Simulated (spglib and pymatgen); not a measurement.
TaGe₂: one structure

Space group P6₂22 (No. 180); a = 4.9748 Å, b = 4.9748 Å, c = 6.7416 Å, α = 90.00°, β = 90.00°, γ = 120.00°

```csv
atom,site,symmetry,x,y,z
Ta,3d,222,0.5000,0.0000,0.5000
Ge,6j,..2,0.3276,0.1638,0.1667
```

Question: Which lines does a powder of this crystal give with Mo Kα radiation (λ = 0.71073 Å)?

Answer: Simulated powder pattern, Mo Kα, λ = 0.71073 Å (kinematic, ideal powder, no thermal factors, no anomalous dispersion; the 30 strongest lines at most, above 1 %, up to 2θ = 45°):

```tsv
2θ (°)	d (Å)	I/Imax (%)	hkl
9.46	4.308	4.4	(1 0 -1 0)
11.24	3.630	30	(1 0 -1 1)
15.39	2.655	14	(1 0 -1 2)
16.43	2.487	15	(1 1 -2 0)
17.52	2.334	100	(1 1 -2 1)
18.20	2.247	34	(0003)
18.99	2.154	9.6	(2 0 -2 0)
20.45	2.001	66	(1 1 -2 2)
24.61	1.667	9.9	(1 1 -2 3)
25.95	1.583	7.2	(2 1 -3 1)
26.17	1.570	3.7	(1 0 -1 4)
26.42	1.555	8.0	(2 0 -2 3)
28.05	1.466	5.8	(2 1 -3 2)
28.65	1.436	3.2	(3 0 -3 0)
29.31	1.405	23	(3 0 -3 1)
29.51	1.395	23	(1 1 -2 4)
31.21	1.321	19	(3 0 -3 2)
32.06	1.287	2.1	(1 0 -1 5)
33.21	1.244	18	(2 2 -4 0)
34.15	1.210	3.6	(3 0 -3 3)
34.89	1.185	13	(1 1 -2 5)
35.16	1.177	3.2	(3 1 -4 1)
35.33	1.171	3.0	(2 1 -3 4)
36.79	1.126	2.8	(3 1 -4 2)
36.88	1.124	4.2	(0006)
37.94	1.093	10	(3 0 -3 4)
38.12	1.088	22	(2 2 -4 3)
41.80	0.996	2.1	(2 0 -2 6)
42.39	0.983	6.9	(3 0 -3 5)
44.87	0.931	11	(4 1 -5 1)
```

The structure is the DFT-relaxed one (GGA, GGA+U or r2SCAN) of Materials Project entry mp-7558. Worked out with spglib and pymatgen to 0.01 Å.
